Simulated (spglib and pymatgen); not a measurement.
Simulated powder pattern, Cu Kα, λ = 1.54184 Å (kinematic, ideal powder, no thermal factors, no anomalous dispersion; the 14 strongest lines at most, above 1 %, up to 2θ = 90°):

```json
[
 {"2θ (°)": "12.94", "I/Imax (%)": "67"},
 {"2θ (°)": "18.78", "I/Imax (%)": "31"},
 {"2θ (°)": "22.29", "I/Imax (%)": "34"},
 {"2θ (°)": "24.39", "I/Imax (%)": "70"},
 {"2θ (°)": "24.47", "I/Imax (%)": "78"},
 {"2θ (°)": "25.28", "I/Imax (%)": "100"},
 {"2θ (°)": "26.75", "I/Imax (%)": "47"},
 {"2θ (°)": "27.34", "I/Imax (%)": "42"},
 {"2θ (°)": "29.82", "I/Imax (%)": "79"},
 {"2θ (°)": "34.12", "I/Imax (%)": "33"},
 {"2θ (°)": "34.54", "I/Imax (%)": "29"},
 {"2θ (°)": "34.81", "I/Imax (%)": "31"},
 {"2θ (°)": "35.53", "I/Imax (%)": "28"},
 {"2θ (°)": "36.78", "I/Imax (%)": "33"}
]
```

**Question.** Pick the candidate that matches the pattern.
(A) Ho2CuTe2(SO7)2, P-1 (No. 2), a = 5.2005 Å, b = 7.9387 Å, c = 8.1923 Å, α = 62.34°, β = 74.17°, γ = 85.30°
(B) Tm2CuTe2(SO7)2, P-1 (No. 2), a = 5.1775 Å, b = 7.9065 Å, c = 8.1568 Å, α = 62.26°, β = 74.07°, γ = 85.10°
(C) Nd2CuTe2(SO7)2, P-1 (No. 2), a = 5.2201 Å, b = 8.0058 Å, c = 8.2989 Å, α = 61.81°, β = 74.14°, γ = 85.34°
(D) Nd2CoTe2(SO7)2, P-1 (No. 2), a = 5.4173 Å, b = 8.0868 Å, c = 8.3421 Å, α = 64.36°, β = 72.74°, γ = 86.44°

**Answer.** C, Nd2CuTe2(SO7)2, P-1 (No. 2), a = 5.2201 Å, b = 8.0058 Å, c = 8.2989 Å, α = 61.81°, β = 74.14°, γ = 85.34°

Other candidates: Nd2CoTe2(SO7)2, DFT-relaxed, Materials Project mp-1190341; Ho2CuTe2(SO7)2, DFT-relaxed, Materials Project mp-1190440; Tm2CuTe2(SO7)2, DFT-relaxed, Materials Project mp-1190351.

Coordinates from mp-1190435 of the Materials Project (computed, not measured). By spglib and pymatgen, symprec 0.01 Å.
